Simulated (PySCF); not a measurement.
C3H2F3, SMILES [CH]=CC(F)(F)F (connectivity only; charge and spin as stated), charge +1, multiplicity 1. Atoms are numbered in the order given.

```xyz
8

C     -0.0291    -2.1317     0.0000
C      0.6427    -1.0641     0.0000
C     -0.0229     0.4107     0.0000
F     -1.3315     0.3058     0.0000
F      0.4072     1.0028     1.0829
F      0.4072     1.0028    -1.0829
H     -0.6426    -3.0360     0.0000
H      1.7519    -1.0561     0.0000
```
Charge +1, spin multiplicity 1.

The structure is a stationary point at B3LYP-D3(BJ)/def2-SVP. The multiplicity is an assumed one; no other spin state was optimised. The isomer is the one that the SMILES or the coordinates give; other isomers of the formula were not compared.

Level of theory: SMD-B3LYP/6-31G* (PySCF).

Solvation free energies are E(SMD) − E(gas) at the gas-phase geometry, for 1 M in both phases.

| solvent | ΔG(solv) (kcal/mol) | its non-electrostatic (CDS) part |
|---|---|---|
| water | -67.8 | 5.2 |
| dichloromethane | -64.1 | 1.0 |
| dimethylsulfoxide | -69.1 | 3.2 |
